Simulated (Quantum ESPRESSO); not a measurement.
**Convergence test for a (100) slab of Si (cut from a parent of space group no. 69; 16 atoms in the cell)**

```
Si
1.0
    5.35115     0.00000     0.00000
   -8.05798     4.61604     0.00000
    0.00000     0.00000    17.26680
Si
16
Cartesian
  0.60129   1.04964   5.00000
 -3.30812   3.56640   5.00000
  3.09677   1.29143   5.00000
 -1.77461   1.01659   7.42231
 -3.42770   3.35766   7.42231
  0.72087   1.25838   7.42231
 -6.28337   3.59945   7.42231
 -0.45245   3.32461   5.00000
  0.60129   1.04964   9.84460
 -3.30812   3.56640   9.84460
  3.09677   1.29143   9.84460
 -1.77461   1.01659  12.26680
 -3.42770   3.35766  12.26680
  0.72087   1.25838  12.26680
 -6.28337   3.59945  12.26680
 -0.45245   3.32461   9.84460
```

Level of theory: LDA (PW92), PseudoDojo standard norm-conserving (LDA) pseudopotentials (plane waves; Quantum ESPRESSO).

The starting cell comes from a database of computed structures (which also holds hypothetical and non-ambient phases and stackings), without a prior relaxation at this level. The slab is cut from that crystal, and its faces are unrelaxed. Spin polarisation is off, though cut faces can carry moments; the slab shows no gap.

Held fixed: ecutwfc = 35 Ry; occupations = smearing; smearing = marzari-vanderbilt; degauss = 0.0147 Ry; potentials = {Si: Si.upf}; conv_thr = 1e-10 Ry; mixing_beta = 0.4.

ΔF is the free energy per atom less that of the last row (automatic 8 8 1 0 0 0).

| K_POINTS | ΔF (meV/atom) | largest force (eV/Å) | k-points | iterations | rough core time (s) |
|---|---|---|---|---|---|
| automatic 1 1 1 0 0 0 | -1455.3 | 0.808 | 1 | 16 | 30 |
| automatic 2 2 1 0 0 0 | 95.9 | 0.755 | 4 | 15 | 100 |
| automatic 3 3 1 0 0 0 | 30.5 | 0.462 | 5 | 16 | 100 |
| automatic 4 4 1 0 0 0 | -29.3 | 0.414 | 10 | 16 | 300 |
| automatic 5 5 1 0 0 0 | 6.6 | 0.485 | 13 | 17 | 300 |
| automatic 6 6 1 0 0 0 | -4.2 | 0.335 | 20 | 15 | 300 |
| automatic 7 7 1 0 0 0 | -4.4 | 0.418 | 25 | 15 | 500 |
| automatic 8 8 1 0 0 0 | 0.00 | 0.347 | 34 | 16 | 500 |

Energy within 10 meV/atom of the last row: from K_POINTS = automatic 5 5 1 0 0 0 on; the one before it is off by 29 meV/atom.

Largest force within 0.02 eV/Å of the last row: only the last setting itself: the one before it still differs by 0.071 eV/Å, so the series does not show convergence to this tolerance.
